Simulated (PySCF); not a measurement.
Gas-phase reaction: 2 SiO2 ⇌ Si2O2 + O2

Computed with PySCF and rigid-rotor harmonic-oscillator thermochemistry at 1 bar. † marks an energy on the PBE0/def2-TZVP geometry and frequencies; other levels use their own. 6-31G* has spherical d functions here. Open shells (unrestricted): O2 (multiplicity 3); the rest are closed-shell singlets. Si2O2: computed as isolated molecules; such fragments, hydroxides, amides, oligomers or adducts are transient or little studied in the gas.

HF/6-31G* gives ΔH°(298 K) = -91 kJ.

### Question
What do r2SCAN/def2-TZVP†, ωB97M-V/def2-TZVP†, PBE/def2-SVP give?

### Answer
r2SCAN/def2-TZVP†: 128 kJ; ωB97M-V/def2-TZVP†: 83 kJ; PBE/def2-SVP: 73 kJ. For scale, ΔH°(298 K) is -91 kJ at this level, 83 kJ at ωB97M-V/def2-TZVP†, and runs from -91 to 979 kJ over the 20 levels computed († marks an energy on the PBE0/def2-TZVP geometry).
